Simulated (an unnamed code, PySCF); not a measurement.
Gas-phase enthalpy of formation at 298 K, by the atomisation route, of C=C(Cl)Cl (SMILES; C2H2Cl2). Each molecule is optimised on its own at B3LYP-D3(BJ)/def2-TZVP (unnamed code). Correlated levels leave the core frozen unless marked. UHF or UKS for open shells. No spin-orbit coupling. Non-relativistic. Basis-set limits of correlation are two-point, X^-3; Hartree-Fock from the larger set. Unstable Hartree-Fock reference: C=C(Cl)Cl. Thermal terms are rigid-rotor harmonic-oscillator values from B3LYP-D3(BJ) frequencies (PySCF) at 298.15 K and 1 atm. 1 Eh = 627.5095 kcal/mol.

```csv
species,count,"E, CCSD(T)/CBS(cc-pV(T+d)Z,cc-pV(Q+d)Z) (unnamed code) (Eh)","E, PBE/def2-TZVPD (unnamed code) (Eh)",measured ΔHf at 0 K (kcal/mol),H(298) - H(0) of the element (kcal/mol)
C=C(Cl)Cl,1,-996.82022,-997.37019,-,-
C atom,2,-37.78949,-37.79605,169.98,0.25
Cl atom,2,-459.70714,-459.95933,28.59,1.10
H atom,2,-0.49995,-0.49962,51.63,1.01
```

Molecule: zero-point energy 21.06, H(298) - H(0) 3.28 kcal/mol. The route leaves out scalar relativity and anharmonic zero-point terms, the atoms' spin-orbit terms, and in the frozen-core level the core correlation. Atomic data: G2/97 table in ASE.

Task: Work out De, D0 and ΔHf at 0 and 298 K at both levels, and their errors against the measured value.

Result: 
The atoms' values sum to 500.40 (0 K) and 4.72 (thermal), in kcal/mol.
- CCSD(T)/CBS(cc-pV(T+d)Z,cc-pV(Q+d)Z): De = 518.99; D0 = 518.99 - 21.06 = 497.93; ΔHf(0 K) = 500.40 - 497.93 = 2.47; ΔHf(298 K) = 2.47 + 3.28 - 4.72 = 1.03; error +0.3.
- PBE/def2-TZVPD: De = 539.78; D0 = 539.78 - 21.06 = 518.72; ΔHf(0 K) = 500.40 - 518.72 = -18.32; ΔHf(298 K) = -18.32 + 3.28 - 4.72 = -19.76; error -20.5.
Measured: 0.7 kcal/mol (CRC Handbook, as tabulated in the package chemicals). This is an older compilation, not checked against later work.
